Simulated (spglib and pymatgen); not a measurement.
## LaIn2Ni9 in P4/mbm

Space group P4/mbm (No. 127); a = 8.306 Å, b = 8.306 Å, c = 4.861 Å, α = 90.00°, β = 90.00°, γ = 90.00°

| atom | site | symmetry | x | y | z |
|---|---|---|---|---|---|
| La | 2a | 4/m.. | 0.0000 | 0.0000 | 0.0000 |
| In | 4g | m.2m | 0.1233 | 0.3767 | 0.0000 |
| Ni | 2c | m.mm | 0.0000 | 0.5000 | 0.5000 |
| Ni | 8j | m.. | 0.0654 | 0.2093 | 0.5000 |
| Ni | 8k | ..m | 0.3237 | 0.1763 | 0.2495 |

### Question
Expand the sites to the full conventional cell.

### Answer
24 atoms, in fractional coordinates:

| atom | x | y | z |
|---|---|---|---|
| La | 0.0000 | 0.0000 | 0.0000 |
| La | 0.5000 | 0.5000 | 0.0000 |
| In | 0.1233 | 0.3767 | 0.0000 |
| In | 0.3767 | 0.8767 | 0.0000 |
| In | 0.6233 | 0.1233 | 0.0000 |
| In | 0.8767 | 0.6233 | 0.0000 |
| Ni | 0.0000 | 0.5000 | 0.5000 |
| Ni | 0.5000 | 0.0000 | 0.5000 |
| Ni | 0.0654 | 0.2093 | 0.5000 |
| Ni | 0.2093 | 0.9346 | 0.5000 |
| Ni | 0.2907 | 0.4346 | 0.5000 |
| Ni | 0.4346 | 0.7093 | 0.5000 |
| Ni | 0.5654 | 0.2907 | 0.5000 |
| Ni | 0.7093 | 0.5654 | 0.5000 |
| Ni | 0.7907 | 0.0654 | 0.5000 |
| Ni | 0.9346 | 0.7907 | 0.5000 |
| Ni | 0.1763 | 0.6763 | 0.2495 |
| Ni | 0.1763 | 0.6763 | 0.7505 |
| Ni | 0.3237 | 0.1763 | 0.2495 |
| Ni | 0.3237 | 0.1763 | 0.7505 |
| Ni | 0.6763 | 0.8237 | 0.2495 |
| Ni | 0.6763 | 0.8237 | 0.7505 |
| Ni | 0.8237 | 0.3237 | 0.2495 |
| Ni | 0.8237 | 0.3237 | 0.7505 |

Structure: Materials Project mp-1191038, relaxed with DFT. Analysis: spglib and pymatgen, 0.01 Å.
